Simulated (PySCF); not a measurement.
Gas-phase reaction: SiH₃I + SiH₃Cl ⇌ ICl + Si₂H₆

Method: PySCF energies plus ideal-gas RRHO corrections (1 bar). † marks an energy on the PBE0/def2-TZVP geometry and frequencies; other levels use their own. MP2 freezes the core. All species are closed-shell singlets. B3LYP is the form with VWN-RPA correlation. I: scalar-relativistic def2 core potential, no spin-orbit coupling. MP2 isn't extrapolated to the basis-set limit.

```tsv
level	ΔH°(298 K), kJ
B3LYP/def2-TZVP†	230
BLYP/def2-TZVP†	…
HF/def2-TZVP†	…
M06-2X/def2-TZVP†	254
MP2/def2-SVP†	266
PBE/def2-SVP	219
PBE/def2-TZVP†	…
r2SCAN/def2-TZVP†	242
LDA/def2-TZVP†	222
ωB97X-V/def2-TZVP†	…
```

Task: Fill in the missing entries.

Result: 
- BLYP/def2-TZVP†, ΔH°(298 K), kJ: 216
- HF/def2-TZVP†, ΔH°(298 K), kJ: 267
- PBE/def2-TZVP†, ΔH°(298 K), kJ: 218
- ωB97X-V/def2-TZVP†, ΔH°(298 K), kJ: 241
